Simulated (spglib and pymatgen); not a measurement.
The cell below is in an arbitrary setting: basis, origin, orientation and order of atoms are not standard.

```cif
data_Ba6O18PtRu3Y2
_chemical_formula_sum 'Ba6 O18 Pt1 Ru3 Y2'
_space_group_name_H-M_alt 'P 1'
_space_group_IT_number 1
_cell_length_a 5.97091
_cell_length_b 15.94271
_cell_length_c 10.34192
_cell_angle_alpha 71.074
_cell_angle_beta 150.000
_cell_angle_gamma 100.793
loop_
_space_group_symop_operation_xyz
  'x, y, z'
loop_
_atom_site_label
_atom_site_type_symbol
_atom_site_fract_x
_atom_site_fract_y
_atom_site_fract_z
_atom_site_occupancy
Ba1 Ba 0.96240 0.10268 0.66194 1
Ba2 Ba 0.81100 0.25408 0.84387 1
Ba3 Ba 0.46100 0.60408 0.82721 1
Ba4 Ba 0.65360 0.41148 0.35314 1
Ba5 Ba 0.14980 0.91528 0.51601 1
Ba6 Ba 0.30750 0.75758 0.34037 1
O1 O 0.83960 0.75658 0.85174 1
O2 O 0.34990 0.25908 0.86814 1
O3 O 0.99900 0.59538 0.85544 1
O4 O 0.94040 0.59538 0.32614 1
O5 O 0.46970 0.59538 0.32614 1
O6 O 0.64460 0.42048 0.85254 1
O7 O 0.45275 0.09058 0.65954 1
O8 O 0.61950 0.91598 0.00544 1
O9 O 0.49625 0.09058 0.18129 1
O10 O 0.67870 0.91598 0.53504 1
O11 O 0.97450 0.09058 0.18129 1
O12 O 0.26210 0.25908 0.32424 1
O13 O 0.16980 0.42048 0.85254 1
O14 O 0.14910 0.91598 0.00544 1
O15 O 0.80600 0.25908 0.32424 1
O16 O 0.30850 0.75658 0.85174 1
O17 O 0.11940 0.42048 0.32734 1
O18 O 0.77740 0.75658 0.32064 1
Pt1 Pt 0.89740 0.16768 0.26361 1
Ru1 Ru 0.71530 0.34978 0.08151 1
Ru2 Ru 0.39340 0.67168 0.09294 1
Ru3 Ru 0.22360 0.84148 0.92314 1
Y1 Y 0.55550 0.50958 0.58837 1
Y2 Y 0.05850 0.00658 0.09137 1
```

Q: Find the space group, the conventional cell and the occupied Wyckoff positions.

A: Trigonal, point group 3m, Pearson symbol hP30; the primitive cell holds 30 atoms. Sites, in one of the equivalent choices of origin:

Space group P3m1 (No. 156); a = b = 5.971 Å, c = 14.782 Å, α = β = 90.00°, γ = 120.00°

```
atom  site  symmetry       x       y       z
----  ----  --------  ------  ------  ------
Ba      1a       3m.  0.0000  0.0000  0.5916
Ba      1b       3m.  0.3333  0.6667  0.4042
Ba      1b       3m.  0.3333  0.6667  0.0954
Ba      1a       3m.  0.0000  0.0000  0.9028
Ba      1c       3m.  0.6667  0.3333  0.2528
Ba      1c       3m.  0.6667  0.3333  0.7493
Y       1c       3m.  0.6667  0.3333  0.5003
Y       1c       3m.  0.6667  0.3333  0.9973
Ru      1b       3m.  0.3333  0.6667  0.6654
Ru      1b       3m.  0.3333  0.6667  0.8352
Ru      1a       3m.  0.0000  0.0000  0.1571
Pt      1a       3m.  0.0000  0.0000  0.3392
O       3d       .m.  0.3165  0.1583  0.0864
O       3d       .m.  0.0195  0.5098  0.9115
O       3d       .m.  0.0197  0.5099  0.5909
O       3d       .m.  0.3188  0.1594  0.4163
O       3d       .m.  0.1520  0.3041  0.2478
O       3d       .m.  0.1770  0.3541  0.7503
```

The structure is the DFT-relaxed one (GGA, GGA+U or r2SCAN) of Materials Project entry mp-1228458. (spglib and pymatgen; tolerance 0.01 Å.)
